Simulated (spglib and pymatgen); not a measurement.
Space group P-62m (No. 189); a = 7.093 Å, b = 7.093 Å, c = 4.071 Å, α = 90.00°, β = 90.00°, γ = 120.00°

```csv
atom,site,symmetry,x,y,z
Lu,3g,m2m,0.4146,0.4146,0.5000
Al,3f,m2m,0.0000,0.2412,0.0000
Au,2c,-6..,0.3333,0.6667,0.0000
Au,1b,-62m,0.0000,0.0000,0.5000
```

**Question.** Decompose the zone-centre vibrations into irreducible representations and say which are IR or Raman active.

**Answer.** Point group -6m2, 9 atoms in the primitive cell, 27 modes. Γ = 2A1' + 2A2' + 7E' + A1'' + 4A2'' + 2E''. Acoustic: E' + A2''. IR active: 6E' + 3A2''. Raman active: 2A1' + 6E' + 2E''. Silent: 2A2' + A1''. (Labels as in phonopy's character tables, standard setting.)

**Question.** Can this crystal be polar, piezoelectric or chiral, and how many independent tensor components has it?

**Answer.** 
* **Point group**: -6m2
* **Centre of inversion**: no
* **Chiral (Sohncke) group**: no
* **Spontaneous polarisation**: forbidden
* **Dielectric tensor**: 2 independent; non-zero ε11, ε22, ε33
* **Piezoelectric tensor**: 1 independent; non-zero d11, d12, d26
* **Elastic tensor**: 5 independent; non-zero C11, C12, C13, C22, C23, C33, C44, C55, C66

(Cartesian frame: a along x, b in the xy plane; Voigt indices.)

The structure is the DFT-relaxed one (GGA, GGA+U or r2SCAN) of Materials Project entry mp-1087480. (spglib and pymatgen; tolerance 0.01 Å.)
